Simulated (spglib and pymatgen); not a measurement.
Space group P4/mmm (No. 123); a = b = 4.084 Å, c = 10.681 Å, α = β = γ = 90.00°

```json
[
 {"atom": "Sc", "site": "2g", "symmetry": "4mm", "x": "0.0000", "y": "0.0000", "z": "0.3085"},
 {"atom": "Ga", "site": "4i", "symmetry": "2mm.", "x": "0.0000", "y": "0.5000", "z": "0.1209"},
 {"atom": "Ga", "site": "2h", "symmetry": "4mm", "x": "0.5000", "y": "0.5000", "z": "0.3060"},
 {"atom": "Ga", "site": "2e", "symmetry": "mmm.", "x": "0.0000", "y": "0.5000", "z": "0.5000"},
 {"atom": "Co", "site": "1a", "symmetry": "4/mmm", "x": "0.0000", "y": "0.0000", "z": "0.0000"}
]
```

### Question
Expand the sites to the full conventional cell.

### Answer
11 atoms, in fractional coordinates:

```tsv
atom	x	y	z
Sc	0.0000	0.0000	0.3085
Sc	0.0000	0.0000	0.6915
Ga	0.0000	0.5000	0.1209
Ga	0.0000	0.5000	0.8791
Ga	0.5000	0.0000	0.1209
Ga	0.5000	0.0000	0.8791
Ga	0.5000	0.5000	0.3060
Ga	0.5000	0.5000	0.6940
Ga	0.0000	0.5000	0.5000
Ga	0.5000	0.0000	0.5000
Co	0.0000	0.0000	0.0000
```

Coordinates from mp-1206867 of the Materials Project (computed, not measured). Worked out with spglib and pymatgen to 0.01 Å.
